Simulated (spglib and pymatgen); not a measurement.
Gd₂O₃: one structure

The cell below is in an arbitrary setting: basis, origin, orientation and order of atoms are not standard.

```
Gd2O3
1.0
   14.13692     0.00000     0.00000
   -7.06846     1.78135     0.00000
    5.53780    -1.78135     8.62688
Gd O
6 9
Direct
  0.48106   0.35911   0.76699
  0.75744   0.40789   0.81577
  0.08308   0.03373   0.44161
  0.81310   0.05791   0.46579
  0.13874   0.68375   0.09163
  0.41512   0.73253   0.14041
  0.62318   0.51680   0.92468
  0.31989   0.26240   0.67028
  0.27300   0.57484   0.98272
  0.24283   0.92180   0.32968
  0.65335   0.16984   0.57772
  0.97621   0.20219   0.61007
  0.91997   0.88945   0.29733
  0.94809   0.54582   0.95370
  0.57629   0.82924   0.23712
```

Q: What is the symmetry of this crystal? Give space group, standard cell and sites.

A: Monoclinic, point group 2/m, Pearson symbol mS30; the primitive cell holds 15 atoms. Sites, in one of the equivalent choices of origin:

Space group C2/m (No. 12); a = 14.137 Å, b = 3.563 Å, c = 8.762 Å, α = γ = 90.00°, β = 100.06°

| atom | site | symmetry | x | y | z |
|---|---|---|---|---|---|
| Gd | 4i | m | 0.0330 | 0.0000 | 0.8133 |
| Gd | 4i | m | 0.1906 | 0.5000 | 0.1379 |
| Gd | 4i | m | 0.3650 | 0.0000 | 0.5121 |
| O | 4i | m | 0.1282 | 0.0000 | 0.2834 |
| O | 4i | m | 0.3249 | 0.5000 | 0.0290 |
| O | 4i | m | 0.4719 | 0.0000 | 0.3436 |
| O | 4i | m | 0.2053 | 0.0000 | 0.6240 |
| O | 2b | 2/m | 0.0000 | 0.5000 | 0.0000 |

Structure: Materials Project mp-643084, relaxed with DFT. By spglib and pymatgen, symprec 0.01 Å.
